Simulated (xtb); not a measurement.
xtb input:

```bash
xtb mol.xyz --gfn 2 --sp --chrg -1 --uhf 1
```
mol.xyz:
```
3

Pb     0.01867915    -0.00786748     0.25330356
F      0.74587560     1.44027966    -1.17159474
F     -0.91606341    -1.36859816    -1.13628212
```

Task: What final total energy does it print?

Result: -11.99471 Eh (GFN2-xTB).
